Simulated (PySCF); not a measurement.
Gas-phase reaction: H₂ + 6 AlCl₂OH = 4 AlCl₃.H₂O + Al₂O₂

Computed with PySCF (xtb for GFN2) and rigid-rotor harmonic-oscillator thermochemistry at 1 bar. S°(298 K) at PBE0/def2-TZVP differs from the NASA 1993 table for Al₂O₂ (-11 J/mol/K); whether the harmonic model or the table's entry is off was not settled. † marks an energy on the PBE0/def2-TZVP geometry and frequencies; other levels use their own. 6-31G* has spherical d functions here. All species are closed-shell singlets. B3LYP is the form with VWN-RPA correlation. Adducts (AlCl₃.H₂O) have no counterpoise correction, and HF, PBE, BLYP, B3LYP and PBE0 lack dispersion. AlCl₂OH, AlCl₃.H₂O: computed as isolated molecules; such fragments, hydroxides, amides, oligomers or adducts are transient or little studied in the gas. The harmonic model lacks anharmonicity and excited electronic states, which grow with temperature; levels with a mode under 35 cm⁻¹ are left out. Strong static correlation: Al₂O₂. Soft modes under 120 cm⁻¹ make the harmonic entropy rough for AlCl₃.H₂O. Warning, point group unlike the PBE0 one: AlCl₂OH (GFN2-xTB).

```tsv
level	ΔE electronic, kJ	ΔH°(298 K), kJ	ΔS°(298 K), J/K	ΔG°(800 K), kJ
B3LYP/6-31G*	136	177	-299	416
BLYP/def2-TZVP†	231	272	-291	504
GFN2-xTB	503	529	-200	685
HF/6-31G*	276	321	-289	552
PBE/def2-TZVP†	160	201	-291	433
r2SCAN/def2-TZVP†	181	222	-291	453
```
ΔH° is lowest at B3LYP/6-31G* and highest at GFN2-xTB. No reference value is set beside these.
